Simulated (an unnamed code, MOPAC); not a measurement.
Reaction (SMILES): Cl/C=C\Cl -> C=C(Cl)Cl

Wanted: isomerisation energy (enthalpy at 298 K), in kcal/mol. Set-up: dispersion terms only where a functional's name holds one; no spin-orbit coupling; non-relativistic; 6-31G* and kin with 6d, 5d where marked. First-principles rows: single points at B3LYP-D3(BJ) geometries (unnamed code), with unscaled harmonic terms from B3LYP/6-31G* (unnamed code) at its own minima. Semi-empirical rows: MOPAC heats of formation at their own minima for 298 K.

```json
[
 {"species": "Cl/C=C\\Cl", "coefficient": "-1", "E at PBE/6-31G* (unnamed code), Eh": "-997.27340", "E at wB97M-V/def2-TZVPD (unnamed code), Eh": "-997.76703", "H(298 K) - E, kcal/mol": "24.80", "heat of formation at MNDO (MOPAC), kcal/mol": "-2.67"},
 {"species": "C=C(Cl)Cl", "coefficient": "+1", "E at PBE/6-31G* (unnamed code), Eh": "-997.27038", "E at wB97M-V/def2-TZVPD (unnamed code), Eh": "-997.76505", "H(298 K) - E, kcal/mol": "24.44", "heat of formation at MNDO (MOPAC), kcal/mol": "-0.03"}
]
```

Measured values: CRC Handbook, as tabulated in the package chemicals; they hold spin-orbit and core effects, anharmonicity.  Value to compare with, the measured value: -0.4 kcal/mol. 1 Eh = 627.5095 kcal/mol.

**Question.** Compute it at each level from the table, and compare with the measured value.

**Answer.** 
- PBE/6-31G*: the sum of coefficient times E is 0.00302 Eh, or 1.90 kcal/mol; the thermal terms add -0.36. Result: 1.5 kcal/mol. Its error against the measured value is 1.9 kcal/mol.
- wB97M-V/def2-TZVPD: the sum of coefficient times E is 0.00198 Eh, or 1.24 kcal/mol; the thermal terms add -0.36. Result: 0.9 kcal/mol. Its error against the measured value is 1.3 kcal/mol.
- MNDO: the sum of coefficient times heat of formation is 2.64 kcal/mol; it needs no thermal term. Its error against the measured value is 3.0 kcal/mol.
